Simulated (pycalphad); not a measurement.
## Phase fractions of Al-6.24Sn-1.3Zn (at.%)

Source of the numbers: pycalphad with the COST 507 light-alloy database (1999); pressure 1 atm. These are 1990s assessments: newer ones move some temperatures and phases. Phase fractions are per mole of atoms.

| T (K) | liquid | fcc | bct (Sn) |
|---|---|---|---|
| 900 | 1.000 | - | - |
| 860 | 0.276 | 0.724 | - |
| 820 | 0.114 | 0.886 | - |
| 780 | 0.091 | 0.909 | - |
| 740 | 0.081 | 0.919 | - |
| 700 | 0.076 | 0.924 | - |
| 660 | 0.072 | 0.928 | - |
| 620 | 0.069 | 0.931 | - |
| 580 | 0.068 | 0.932 | - |
| 540 | 0.066 | 0.934 | - |
| 500 | 0.066 | 0.934 | - |
| 460 | - | 0.937 | 0.063 |
| 420 | - | 0.937 | 0.063 |
| 380 | - | 0.937 | 0.063 |
